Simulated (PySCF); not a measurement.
Gas-phase reaction: Si(CH₃)₄ + 2 CH₃SiH₂ ⇌ 3 CH₃SiH₃ + C₃H₄ (propyne)

Energies from PySCF, thermal terms from the rigid-rotor harmonic-oscillator model, ideal gas at 1 bar. † marks an energy on the PBE0/def2-TZVP geometry and frequencies; other levels use their own. MP2 and CCSD(T) freeze the core. Open shells (unrestricted): CH₃SiH₂ (multiplicity 2); the rest are closed-shell singlets. CH₃SiH₂: computed as isolated molecules; such fragments, hydroxides, amides, oligomers or adducts are transient or little studied in the gas. MP2 isn't extrapolated to the basis-set limit; its ΔH°(298 K) is 33.1 kJ in def2-SVP and 41.6 kJ in def2-TZVPP. CCSD(T) isn't extrapolated to the basis-set limit. The harmonic model lacks anharmonicity and excited electronic states, which grow with temperature; levels with a mode under 35 cm⁻¹ are left out. Internal rotation in Si(CH₃)₄, CH₃SiH₂, CH₃SiH₃ is treated as a harmonic vibration of one conformer, which makes the entropy rough.

```
level               ΔE electronic, kJ  ΔH°(298 K), kJ  ΔS°(298 K), J/K  ΔG°(1400 K), kJ
------------------  -----------------  --------------  ---------------  ---------------
BLYP/def2-TZVP†                    26              -4              120             -161
CCSD(T)/def2-SVP†                  50              21              120             -136
M06-2X/def2-TZVP†                  82              53              120             -104
MP2/def2-SVP†                      63              33              120             -124
PBE0/def2-SVP†                    106              76              120              -81
PBE0/def2-TZVP                    103              73              120              -84
LDA/def2-TZVP†                    114              85              120              -72
ωB97M-V/def2-TZVP†                 63              33              120             -123
ωB97X-V/def2-TZVP†                 70              41              120             -116
```
ΔH° is lowest at BLYP/def2-TZVP† and highest at LDA/def2-TZVP†. No reference value is set beside these.
